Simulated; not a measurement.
# The gap of Cs3SrPb2Br9 (perovskite [001] superlattice) (P4/mmm): a ladder of methods and an error budget

The study climbs from cheap functionals to G0W0 on Cs3SrPb2Br9 (perovskite [001] superlattice) (P4/mmm) and then asks what each convergence step is worth.

Calculated with an electronic-structure code; density functionals, hybrids, G0W0, plane waves, PAW.

The structure was built from a prototype and need not be the compound's stable phase.

## 1. Set-up

Symmetry: P4/mmm, No. 123, tetragonal system. The conventional cell has a = 5.887 Å, b = 5.887 Å, c = 17.645 Å, α = 90.00°, β = 90.00°, γ = 90.00°. Nearest to Cs lie 12 Br at 4.15 to 4.18 Å. Nearest to Br lie 1 Pb at 2.94 Å and 1 Sr at 2.95 Å and 4 Cs at 4.16 Å. Pb has 6 Br at 2.93 to 2.94 Å nearest. Nearest to Br lie 2 Pb at 2.94 Å and 4 Cs at 4.15 to 4.16 Å. Cs has 12 Br at 4.16 Å nearest. Nearest to Br lie 2 Pb at 2.93 Å and 4 Cs at 4.16 Å. It derives from CsPbBr3. Farther neighbours and most contacts between anions are not listed.

The structure was relaxed with PBEsol. The runs that relaxed it are not among those shown. Spin-orbit coupling is left out unless a step names it.

## 2. PBEsol bands

The cheap functional maps the bands first; the places of the edges decide which points the dearer methods must see.

This step: DFT, PBEsol, plane waves, PAW; PAW set soft_1.

The input, input.yaml:

```yaml
crystal:
  lattice:
    - [5.886725698, 0.0, 0.0]
    - [0.0, 5.886725698, 0.0]
    - [0.0, 0.0, 17.6447967745]
  atoms:
    - { symbol: Cs, position: [0.0, 0.0, 0.0841798221] }
    - { symbol: Br, position: [0.5, 0.5, 0.0832988013] }
    - { symbol: Pb, position: [0.5, 0.5, 0.2499212715] }
    - { symbol: Br, position: [0.5, 0.0, 0.2497787666] }
    - { symbol: Br, position: [0.0, 0.5, 0.2497787666] }
    - { symbol: Cs, position: [0.0, 0.0, 0.4160992945] }
    - { symbol: Br, position: [0.5, 0.5, 0.4160992945] }
    - { symbol: Pb, position: [0.5, 0.5, 0.5822773175] }
    - { symbol: Br, position: [0.5, 0.0, 0.5824198224] }
    - { symbol: Br, position: [0.0, 0.5, 0.5824198224] }
    - { symbol: Cs, position: [0.0, 0.0, 0.7480187669] }
    - { symbol: Br, position: [0.5, 0.5, 0.7488997876] }
    - { symbol: Sr, position: [0.5, 0.5, 0.9160992945] }
    - { symbol: Br, position: [0.5, 0.0, 0.9160992945] }
    - { symbol: Br, position: [0.0, 0.5, 0.9160992945] }
kpoints:
  mp_grid: { grid: [4, 4, 2] }
  band_path:
    path:
      - [[0.0, 0.0, 0.0], [0.0, 0.5, 0.0], [0.5, 0.5, 0.0], [0.0, 0.0, 0.0], [0.0, 0.0, 0.5], [0.0, 0.5, 0.5], [0.5, 0.5, 0.5], [0.0, 0.0, 0.5]]
      - [[0.0, 0.5, 0.0], [0.0, 0.5, 0.5]]
      - [[0.5, 0.5, 0.0], [0.5, 0.5, 0.5]]
    npoints: 10
hamiltonian:
  xc: pbesol
  pseudopotentials: { kind: paw, paw: { folder: soft_1 }, xc_functional: pbe }
scf:
  occupations: { method: fermi_dirac, width: 0.02 }
  n_extra_bands: 9
output:
  eigenvalues: true
  write_density: true
  write_potential: true
  elf: true
  volumetric_format: npy
```

On the command line:

```console
$ dft run input.yaml --threads 8 --pin off --max-ram 17510MiB --backend cpu --events-out ev --progress --plain --runs-dir out
```

Numbers of over 12 decimals in the logs are rounded to 6 here.

What it wrote:

```text
scf.n_extra_bands = 9 over 64 filled bands (N_el = 128.0): the run solves 73 bands
Engine: dft, aarch64-unknown-linux-gnu
Pseudopotentials: kind: paw
Pseudopotential: Cs, paw, valence charge 9, recommended cutoff 420 eV (normal), soft_1/Cs.paw
Pseudopotential: Br, paw, valence charge 7, recommended cutoff 420 eV (normal), soft_1/Br.paw
Pseudopotential: Pb, paw, valence charge 14, recommended cutoff 420 eV (normal), soft_1/Pb.paw
Pseudopotential: Sr, paw, valence charge 10, recommended cutoff 420 eV (normal), soft_1/Sr.paw
Functional definition: PBEsol
  exchange = pbesol_x
  correlation = pbesol_c
Crystal: 15 atoms, lattice volume = 611.455 Å³
Basis set: ecut = 420 eV, 11887 PW (Γ)
Bands: 73, of which v1, the nominal top of the filled ones, is band 64 counted from 1 (63 counted from 0)
Symmetry: 16 space group operations
Space group: P4/mmm (ITA 123), of the structure as read, at distance tolerance 8.5e-5 Å
k-points: 12 of 32
Non-local potential: Cs, projectors of the file, l = 0: 3, l = 1: 2, l = 2: 2, l = 3: 2
Non-local potential: Br, projectors of the file, l = 0: 2, l = 1: 2, l = 2: 2
Non-local potential: Pb, projectors of the file, l = 0: 2, l = 1: 2, l = 2: 2, l = 3: 1
Non-local potential: Sr, projectors of the file, l = 0: 3, l = 1: 2, l = 2: 2
PAW form: soft (Blöchl's): semilocal exchange-correlation on the pseudo side does not see the compensation charge
PAW frozen core: Cs, regenerated for the run's functional, and the local potential with it (the file was generated under x = pbe(κ = 0.804, μ = 0.219515), c = pbe(β = 0.066725))
PAW frozen core: Br, regenerated for the run's functional, and the local potential with it (the file was generated under x = pbe(κ = 0.804, μ = 0.219515), c = pbe(β = 0.066725))
PAW frozen core: Pb, regenerated for the run's functional, and the local potential with it (the file was generated under x = pbe(κ = 0.804, μ = 0.219515), c = pbe(β = 0.066725))
PAW frozen core: Sr, regenerated for the run's functional, and the local potential with it (the file was generated under x = pbe(κ = 0.804, μ = 0.219515), c = pbe(β = 0.066725))
PAW one-centre angular grid: Cs, 194 points (default); XC on 64 Gauss nodes
PAW one-centre angular grid: Br, 110 points (default); XC on 64 Gauss nodes
PAW one-centre angular grid: Pb, 590 points (default); XC on 64 Gauss nodes
PAW one-centre angular grid: Sr, 110 points (default); XC on 64 Gauss nodes
Initial density: superposition of atomic densities (chi_scale 0.1, normalization cell, long waves 47 % of neutral atoms (reshape's long-wave potential 1.47 eV rms, cloud 3.90 Å wide))
Initial wavefunctions: pseudopotential atomic-orbital guess
Functional: x = pbesol(κ = 0.804, μ = 0.123457), c = pbesol(β = 0.046)
SCF iter   1: F=—  HF=-68422.164218 eV  |F-HF|=—  |Δ(HF+E_count)|=         —  Δρ=3.05e-2  dr2=3.91e1  ethr=3.10e-3  ⟨swp⟩=14.9  Hψ=5656  notcnv=0
preconditioner: auto → Resta (q_TF=auto, 2.102 Å⁻¹)  ε∞=3.8  [insulator: Δε(μ)=0.106 eV  Ē_g=9.459 eV  σ=0.020 eV  W_gap=0.61  n_scr=90 (ndim 8)  ℏωp=15.7 eV  f_vac=0.007  D(μ)=9.78/eV (n_scr^D=56)  ε∞_Penn≈3.8]
SCF iter   2: F=—  HF=-68416.995969 eV  |F-HF|=—  |Δ(HF+E_count)|=    5.17e0  Δρ=1.22e-2  dr2=4.22e0  ethr=3.10e-3  ⟨swp⟩=5.6  Hψ=2299  notcnv=0  defer=22
SCF iter   3: F=—  HF=-68415.758869 eV  |F-HF|=—  |Δ(HF+E_count)|=    1.24e0  Δρ=5.44e-3  dr2=1.26e0  ethr=3.10e-3  ⟨swp⟩=5.3  Hψ=1864  notcnv=0  defer=33
SCF iter   4: F=—  HF=-68415.260123 eV  |F-HF|=—  |Δ(HF+E_count)|=   4.99e-1  Δρ=1.82e-3  dr2=9.59e-2  ethr=9.84e-4  ⟨swp⟩=8.5  Hψ=2486  notcnv=0  defer=36
SCF iter   5: F=—  HF=-68415.232871 eV  |F-HF|=—  |Δ(HF+E_count)|=   2.73e-2  Δρ=5.81e-4  dr2=7.91e-3  ethr=7.49e-5  ⟨swp⟩=6.7  Hψ=1966  notcnv=0  defer=49
SCF iter   6: F=—  HF=-68415.232151 eV  |F-HF|=—  |Δ(HF+E_count)|=   7.19e-4  Δρ=1.74e-4  dr2=1.33e-3  ethr=6.18e-6  ⟨swp⟩=6.2  Hψ=1694  notcnv=0  defer=34
SCF iter   7: F=—  HF=-68415.232001 eV  |F-HF|=—  |Δ(HF+E_count)|=   1.51e-4  Δρ=7.57e-5  dr2=3.03e-4  ethr=1.04e-6  ⟨swp⟩=3.0  Hψ=1492  notcnv=0  defer=35
SCF iter   8: F=—  HF=-68415.231944 eV  |F-HF|=—  |Δ(HF+E_count)|=   5.67e-5  Δρ=3.12e-5  dr2=5.26e-5  ethr=2.37e-7  ⟨swp⟩=2.8  Hψ=1349  notcnv=0  defer=33
SCF iter   9: F=—  HF=-68415.231751 eV  |F-HF|=—  |Δ(HF+E_count)|=   1.93e-4  Δρ=1.01e-5  dr2=4.66e-6  ethr=4.11e-8  ⟨swp⟩=2.1  Hψ=1500  notcnv=0  defer=31
SCF iter  10: F=-68415.231750 eV  HF=-68415.231750 eV  |F-HF|=2.55e-8  |Δ(HF+E_count)|=   1.21e-6  Δρ=2.15e-6  dr2=5.51e-8  ethr=7.81e-11  ⟨swp⟩=21.2  Hψ=6222  notcnv=0
SCF 1 converged in 10 iterations: F = -68415.231750 eV  dr2 = 5.51e-8
[...]
NSCF: frozen V_eff on 93 k-points
SCF converged after 10 iterations
Free energy (F): -68415.231750 eV
Harris-Foulkes:  -68415.231750 eV  (|F-HF|=2.55e-8)
Internal energy: -68415.231750 eV  (E = F + TS)
E sigma→0 (E₀):  -68415.231750 eV
Fermi energy:    4.248193 eV
--- Per-component energies (eV) ---
  E_band       = -744.168209
  E_kinetic    = 2435.551335
  E_local      = -7033.690977  (includes V_loc(G=0)·N_el)
  E_nonlocal   = 1387.527883
  E_hartree    = 2471.215217
  E_xc         = -2874.453544
  E_vxc        = -1829.498400  (∫ρ·V_xc dr)
  E_paw        = -58471.769831  (= ΣΔE_a)
  E_vpaw       = -646.483839  (= ΣTr[D̂ρ^β])
  E_aug_tail   = -0.000051  (compensation charges beyond the density's cutoff)
  E_ewald      = -6331.133401
  E_core_change = 1.521618  (= ΣΔE_core)
  E_smearing   = -0.000000  (= −TS)
  E_closure    = -0.000000  (closes the sum)
  Σ components = -68415.231750   (vs F -68415.231750, Δ=0.00e0)
--- Band table (eV; the first three rows and the last of 12) ---
  k-point 0: bands = [... 60 lower, 1.5984, 1.7261, 1.7261, 1.9790, 6.3188, 6.6324, 7.1197, 7.3895, ... 5 higher]
  k-point 1: bands = [... 60 lower, 1.6748, 1.7228, 1.7228, 1.7345, 6.5541, 6.7544, 6.9173, 7.1199, ... 5 higher]
  k-point 2: bands = [... 60 lower, 1.6279, 1.7105, 1.7398, 2.1064, 6.3319, 7.0172, 7.3007, 7.5656, ... 5 higher]
  k-point 11: bands = [... 60 lower, 1.9620, 1.9909, 2.9727, 3.2784, 5.1694, 5.1694, 5.4622, 5.4622, ... 5 higher]
```

Wall time 40 s (8 threads of Arm Neoverse N1, shared host); peak memory 3.4 GiB; 5.2 min of CPU time.

Numbers from this step:

- filled bands: 64
- gap: 1.819 eV
- valence top at: M
- conduction bottom at: A
- least direct gap: 1.827 eV

The gap is indirect, with the least direct gap 0.008 eV higher.

Electronic bands along the path, in eV, zero at the top of the highest nominally filled band:

```csv
point,band 61,band 62,band 63,band 64,band 65,band 66,band 67,band 68
Γ,-1.75,-1.62,-1.62,-1.37,2.97,3.28,3.77,4.04
halfway,-1.72,-1.64,-1.61,-1.24,2.98,3.67,3.95,4.22
X,-1.50,-1.50,-1.11,-0.68,2.36,2.61,2.80,4.35
halfway,-1.49,-1.49,-0.96,-0.56,2.10,2.36,2.56,3.53
M,-1.40,-1.36,-0.39,0.00,1.83,1.83,2.10,2.10
halfway,-1.65,-1.61,-1.59,-1.16,2.77,3.69,3.74,3.91
Γ,-1.75,-1.62,-1.62,-1.37,2.97,3.28,3.77,4.04
halfway,-1.74,-1.63,-1.63,-1.47,3.06,3.37,3.71,3.77
Z,-1.68,-1.63,-1.63,-1.62,3.20,3.40,3.57,3.77
halfway,-1.69,-1.68,-1.60,-1.44,3.29,3.72,3.87,4.04
R,-1.74,-1.40,-1.07,-0.79,2.36,2.61,3.07,4.22
halfway,-1.57,-1.39,-0.94,-0.65,2.10,2.36,2.79,3.54
A,-1.39,-1.36,-0.38,-0.07,1.82,1.82,2.11,2.11
halfway,-1.65,-1.63,-1.56,-1.33,3.03,3.73,3.77,3.86
Z,-1.68,-1.63,-1.63,-1.62,3.20,3.40,3.57,3.77
jump to X,-1.50,-1.50,-1.11,-0.68,2.36,2.61,2.80,4.35
halfway,-1.61,-1.43,-1.09,-0.73,2.36,2.61,2.92,4.35
R,-1.74,-1.40,-1.07,-0.79,2.36,2.61,3.07,4.22
jump to M,-1.40,-1.36,-0.39,0.00,1.83,1.83,2.10,2.10
halfway,-1.40,-1.36,-0.39,-0.04,1.82,1.82,2.11,2.11
A,-1.39,-1.36,-0.38,-0.07,1.82,1.82,2.11,2.11
```

Valence density in the ca plane at fractional y = 0.500, with atoms of Br and Pb and Sr within 0.2 Å of it. It is the smooth field of the valence electrons, not physical close to the nuclei.

Ten steps, logarithmic in the rise over the least value, from '0' (0.0 e/Å³) to '9' (7.1 e/Å³), each cell a mean:
```
11000012455465310000012464554210000113554553
11000011345554210000012355553110000012456542
11111111234432111111111234432111111111234431
11222211123332112222211223321112222111223221
23455422245543223454322345542224454321345431
24566542368875335656533478864235655432577752
35623643479986345515543589985346425533677763
34645643479985335545543589974345546533577763
23555532357764224555432367753234555422466642
12344321234432112343221234432123343211234321
11122111123332111121111233321111221111233321
11111111245543111111111345542111111112345432
11000012356554210000012455653210000013565653
11000012464155310000013552464210000113550553
```
Columns run along c (17.6 Å), rows up along a (5.9 Å). Atoms in or near the plane, at fractional coordinates: Br at (0.08, 0.50), Pb at (0.25, 0.50), Br at (0.25, 0.00), Br at (0.42, 0.50), Pb at (0.58, 0.50), Br at (0.58, 0.00), Br at (0.75, 0.50), Sr at (0.92, 0.50), Br at (0.92, 0.00).

Electrostatic potential energy in the ca plane at fractional y = 0.500, with atoms of Br and Pb and Sr within 0.2 Å of it. With pseudopotentials it is smooth inside the atoms' cores, unlike the true potential.

Ten even steps from '0' (-64 eV) to '9' (8 eV), each cell a mean:
```
99999999951037999999999830148999999999720169
99999999985579999999999975589999999999864689
99999999999899999999999998999999999999998999
99999999999999999999999999999999999999998999
99878999986678999878999976689999878999877789
98522699853347998424799743358996325898720278
97200389734435896101588634437984002798500048
98300489843436896201699633347985103798600058
99755899864458998656899854468998557999853579
99999999998889999999999988889999999999988899
99999999999999999999999999999999999999999999
99999999998789999999999987799999999999987899
99999999973258999999999852369999999999842379
99999999840027999999999720048999999999610059
```
Columns run along c (17.6 Å; values clipped at the 3rd and 97th percentile), rows up along a (5.9 Å). Atoms in or near the plane, at fractional coordinates: Br at (0.08, 0.50), Pb at (0.25, 0.50), Br at (0.25, 0.00), Br at (0.42, 0.50), Pb at (0.58, 0.50), Br at (0.58, 0.00), Br at (0.75, 0.50), Sr at (0.92, 0.50), Br at (0.92, 0.00).

## 3. PBEsol+SOC

Spin-orbit coupling can split or shift the edges; a non-collinear run measures by how much.

This step: DFT, PBEsol with spin-orbit coupling, plane waves, PAW; PAW set soft_1.

Edit input.yaml of step 2 so:

```diff
@@ -25,17 +25,19 @@
     path:
-      - [[0.0, 0.0, 0.0], [0.0, 0.5, 0.0], [0.5, 0.5, 0.0], [0.0, 0.0, 0.0], [0.0, 0.0, 0.5], [0.0, 0.5, 0.5], [0.5, 0.5, 0.5], [0.0, 0.0, 0.5]]
-      - [[0.0, 0.5, 0.0], [0.0, 0.5, 0.5]]
-      - [[0.5, 0.5, 0.0], [0.5, 0.5, 0.5]]
-    npoints: 10
+      - [0.0, 0.0, 0.0]
+      - [0.0, 0.5, 0.0]
+      - [0.5, 0.5, 0.0]
+      - [0.0, 0.0, 0.5]
+      - [0.0, 0.5, 0.5]
+      - [0.5, 0.5, 0.5]
+    npoints: 1
 hamiltonian:
   xc: pbesol
-  pseudopotentials: { kind: paw, paw: { folder: soft_1 }, xc_functional: pbe }
+  pseudopotentials: { kind: paw_fr, paw: { folder: soft_1 }, xc_functional: pbe }
 scf:
-  occupations: { method: fermi_dirac, width: 0.02 }
-  n_extra_bands: 9
+  occupations: { method: fixed }
+  n_extra_bands: 18
+magnetization:
+  noncollinear: true
+  spin_orbit: true
 output:
   eigenvalues: true
-  write_density: true
-  write_potential: true
-  elf: true
-  volumetric_format: npy
```

What it wrote:

```text
[...]
non-collinear run that drives no moment, with spin-orbit: no starting moment large enough to seed its density (crystal.atoms[].spin), no starting occupations that ask for one, no magnetisation constraint and no magnetic field, so the semilocal B_xc is pinned to zero
Crystal: 15 atoms, lattice volume = 611.455 Å³
Basis set: ecut = 420 eV, 11887 PW (Γ)
[...]
k-point 0: bands = [... 124 lower, 1.8842, 1.8842, 2.0495, 2.0495, 6.1926, 6.1926, 6.4623, 6.4623, ... 14 higher]
  k-point 1: bands = [... 124 lower, 1.8299, 1.8299, 1.8806, 1.8806, 6.5375, 6.5375, 6.5383, 6.5383, ... 14 higher]
  k-point 2: bands = [... 124 lower, 1.7946, 1.7946, 2.1664, 2.1664, 5.9531, 5.9531, 6.9641, 6.9641, ... 14 higher]
  k-point 11: bands = [... 124 lower, 3.0209, 3.0209, 3.3309, 3.3309, 4.2832, 4.2832, 4.6932, 4.6932, ... 14 higher]
[key lines of the parts left out:]
SCF converged after 10 iterations
Magnetization: |M| = 0.0000 μB,  M = (+0.0000, +0.0000, +0.0000) μB
Free energy (F): -68506.753285 eV
Fermi energy:    3.404997 eV
```

It took 2.9 min on 8 threads; peak memory 8.7 GiB; 23 min of CPU time.

Numbers from this step:

- gap: 0.8332 eV
- valence top at: M
- conduction bottom at: M
- least direct gap: 0.8332 eV

The gap stands −0.99 eV against PBEsol, and the conduction bottom moves to (0.500, 0.500, 0.000).

## 4. HSE06

HSE06 mixes in a quarter of exact exchange at short range. Exchange couples all pairs of k points, which makes a full band path dear, so levels are read on the mesh and at chosen points.

This step: DFT, HSE06, plane waves, PAW; PAW set soft_1.

Edit input.yaml of step 3 so:

```diff
@@ -33,10 +33,7 @@
 hamiltonian:
-  xc: pbesol
-  pseudopotentials: { kind: paw_fr, paw: { folder: soft_1 }, xc_functional: pbe }
+  xc: hse06
+  pseudopotentials: { kind: paw, paw: { folder: soft_1 } }
 scf:
   occupations: { method: fixed }
-  n_extra_bands: 18
-magnetization:
-  noncollinear: true
-  spin_orbit: true
+  n_extra_bands: 9
 output:
```

What it wrote:

```text
[...]
davidson cushion auto → on  (no smearing: the cushion is to keep the highest requested band from converging to the state above it; pin scf.eigensolver.cushion to override)
Crystal: 15 atoms, lattice volume = 611.455 Å³
Basis set: ecut = 420 eV, 11887 PW (Γ)
Bands: 73, of which v1, the nominal top of the filled ones, is band 64 counted from 1 (63 counted from 0)
Symmetry: 16 space group operations
[...]
k-points: 12 of 32
[...]
E sigma→0 (E₀):  -69488.475202 eV
Fermi energy:    3.057466 eV
[...]
--- Band table (eV; the first three rows and the last of 12) ---
  k-point 0: bands = [... 60 lower, 0.8612, 0.9916, 0.9916, 1.4066, 6.8534, 7.1387, 7.7430, 7.9337, ... 5 higher]
  k-point 1: bands = [... 60 lower, 0.9781, 0.9881, 0.9881, 1.1438, 7.1028, 7.2699, 7.4212, 7.7433, ... 5 higher]
  k-point 2: bands = [... 60 lower, 0.9615, 0.9659, 1.0061, 1.5889, 6.8300, 7.5480, 7.8392, 8.1289, ... 5 higher]
  k-point 11: bands = [... 60 lower, 1.2281, 1.2695, 2.6242, 2.9888, 5.5981, 5.5981, 5.8926, 5.8926, ... 5 higher]
[key lines of the parts left out:]
Free energy (F): -69488.475202 eV
```

Run time: 9.3 min. Hardware: 8 threads; peak memory 16 GiB; 65 min of CPU time.

Numbers from this step:

```
gap                  : 2.541 eV
valence top at       : M
conduction bottom at : A
least direct gap     : 2.547 eV
```

The gap stands +0.72 eV against PBEsol.

## 5. G0W0, 2×2×2 mesh, 275 empty bands, screening to 34 eV, PAW set soft_1 files

G0W0 replaces the xc potential by the self-energy, built once from these orbitals. Only a window of levels is corrected, while the sums run over the empty bands that the input names. This step takes PAW set soft_1 files.

This step: G0W0 on PBEsol, plane waves, PAW; PAW set soft_1.

Edit input.yaml of step 4 so:

```diff
@@ -22,19 +22,13 @@
 kpoints:
-  mp_grid: { grid: [4, 4, 2] }
-  band_path:
-    path:
-      - [0.0, 0.0, 0.0]
-      - [0.0, 0.5, 0.0]
-      - [0.5, 0.5, 0.0]
-      - [0.0, 0.0, 0.5]
-      - [0.0, 0.5, 0.5]
-      - [0.5, 0.5, 0.5]
-    npoints: 1
+  mp_grid: { grid: [2, 2, 2] }
 hamiltonian:
-  xc: hse06
-  pseudopotentials: { kind: paw, paw: { folder: soft_1 } }
+  xc: pbesol
+  pseudopotentials: { kind: paw, paw: { folder: soft_1 }, xc_functional: pbe }
 scf:
   occupations: { method: fixed }
-  n_extra_bands: 9
-output:
-  eigenvalues: true
+gw:
+  n_empty_bands: 275
+  ecut_chi: 34
+  qp_bands: [v4, c4]
+  qp_kpoints: band_edges
+  screening: { model: contour_deformation }
```

What it wrote:

```text
[...]
Crystal: 15 atoms, lattice volume = 611.455 Å³
Basis set: ecut = 420 eV, 11887 PW (Γ)
Bands: 79, of which v1, the nominal top of the filled ones, is band 64 counted from 1 (63 counted from 0)
Symmetry: 16 space group operations
[...]
k-points: 6 of 8
[...]
0    68      7.3933    -4.7440    -3.3440    -8.7525  0.7954     8.0728     8.0578  root
[...]
5    65      5.1418    -7.9504    -3.1404   -12.0611  0.7791     6.1463     6.1121  root
     5    66      5.1418    -7.9504    -3.1404   -12.0611  0.7791     6.1463     6.1121  root
     5    67      5.4327    -8.3974    -3.1822   -12.5953  0.7734     6.4900     6.4483  root
     5    68      5.4327    -8.3974    -3.1822   -12.5953  0.7734     6.4900     6.4483  root
[key lines of the parts left out:]
SCF converged after 9 iterations
Free energy (F): -68414.295642 eV
Fermi energy:    3.376130 eV
```

Run time: 1.8 min. Hardware: 8 threads; peak memory 4.5 GiB; 14 min of CPU time.

This step gave:

- bands summed: 339
- RPA ε∞ on this mesh (eigenvalues): 3.634, 8.064, 8.064
- plane waves in the screening matrix: 269
- G0W0 gap on the mesh: 2.690 eV
- k of the valence top: -0.5, -0.5, 0
- k of the conduction bottom: -0.5, -0.5, -0.5
- starting gap on the mesh: 1.766 eV
- least direct G0W0 gap on the computed points: 2.702 eV

The gap on the mesh goes from 1.77 eV to 2.69 eV, a correction of +0.92 eV. Between the two edge states, bare exchange in place of the xc potential would open the gap by 6.06 eV, and correlation takes back 5.13 eV. The start differs from the 1.82 eV found before because the density comes from another mesh.

(Part 1 of 2 ends here.)

[Paths, hosts, dates, memory and timing lines, banners, echoed tables and standing remarks are left out of the program output.]

[Logs are printed without paths, hosts, clocks, repeated set-up lines and the standing remarks that a program may print on its own settings, such as how far it seeks lower states.]

[Runs of the session that timed out or met a known fault of the program may be left out.]

[Cells called generated may have been cut or substituted from an entry of the Crystallography Open Database or the Materials Project.]

[Hosts, paths, dates, database ids (printed as entryN), source tags and the programs' standing remarks are cut or masked in the printed files.]
